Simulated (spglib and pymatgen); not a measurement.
Simulated powder pattern, Cu Kα, λ = 1.54184 Å (kinematic, ideal powder, no thermal factors, no anomalous dispersion; the 14 strongest lines at most, above 1 %, up to 2θ = 90°):

```
2θ (°)  I/Imax (%)
------  ----------
21.97           15
25.89           23
34.21          100
36.42           97
38.77           37
40.69           43
43.16           24
43.50           19
52.85           12
57.46           23
61.07           14
70.03           13
71.26           13
78.31           15
```

**Question.** Pick the candidate that matches the pattern.
(A) YbGaPd, Pnma (No. 62), a = 7.1441 Å, b = 4.3088 Å, c = 7.7850 Å, α = β = γ = 90.00°
(B) YbGa2Ni, Cmcm (No. 63), a = 4.0942 Å, b = 9.5511 Å, c = 6.9554 Å, α = β = γ = 90.00°
(C) YbCu4Pd, F-43m (No. 216), a = b = c = 6.9946 Å, α = β = γ = 90.00°
(D) YbGa2Pd, Cmcm (No. 63), a = 4.4351 Å, b = 9.8686 Å, c = 6.8838 Å, α = β = γ = 90.00°

**Answer.** D, YbGa2Pd, Cmcm (No. 63), a = 4.4351 Å, b = 9.8686 Å, c = 6.8838 Å, α = β = γ = 90.00°

Other candidates: YbGa2Ni, DFT-relaxed, Materials Project mp-1078497; YbGaPd, DFT-relaxed, Materials Project mp-1102228; YbCu4Pd, DFT-relaxed, Materials Project mp-1077750.

Structure: Materials Project mp-972051, relaxed with DFT. (spglib and pymatgen; tolerance 0.01 Å.)
